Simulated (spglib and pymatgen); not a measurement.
```cif
data_Eu2Pd6S8
_chemical_formula_sum 'Eu2 Pd6 S8'
_space_group_name_H-M_alt 'Pm-3n'
_space_group_IT_number 223
_space_group_name_Hall '-P 4n 2 3'
_cell_length_a 6.70972
_cell_length_b 6.70972
_cell_length_c 6.70972
_cell_angle_alpha 90.000
_cell_angle_beta 90.000
_cell_angle_gamma 90.000
loop_
_atom_site_label
_atom_site_type_symbol
_atom_site_symmetry_multiplicity
_atom_site_Wyckoff_symbol
_atom_site_fract_x
_atom_site_fract_y
_atom_site_fract_z
_atom_site_occupancy
Eu1 Eu 2 a 0.00000 0.00000 0.00000 1
Pd1 Pd 6 c 0.00000 0.50000 0.25000 1
S1 S 8 e 0.25000 0.25000 0.25000 1
```

Task: Describe the stacking of atomic layers parallel to (111) and the surface mesh of an ideal cut.

Result: Surface mesh 9.489 Å × 9.489 Å, angle 120.0°, area 77.98 Å². The stacking repeats (up to a lateral shift) every 3.874 Å. Layers (atoms within 0.1 Å grouped), per mesh:

```json
[
 {"layer": "1", "height (Å)": "0.00", "atoms": "Eu", "gap to next (Å)": "0.97"},
 {"layer": "2", "height (Å)": "0.97", "atoms": "Pd3 S4", "gap to next (Å)": "0.97"},
 {"layer": "3", "height (Å)": "1.94", "atoms": "Eu", "gap to next (Å)": "0.97"},
 {"layer": "4", "height (Å)": "2.91", "atoms": "S4 Pd3", "gap to next (Å)": "0.97"}
]
```

The structure is the DFT-relaxed one (GGA, GGA+U or r2SCAN) of Materials Project entry mp-20961. Worked out with spglib and pymatgen to 0.01 Å.
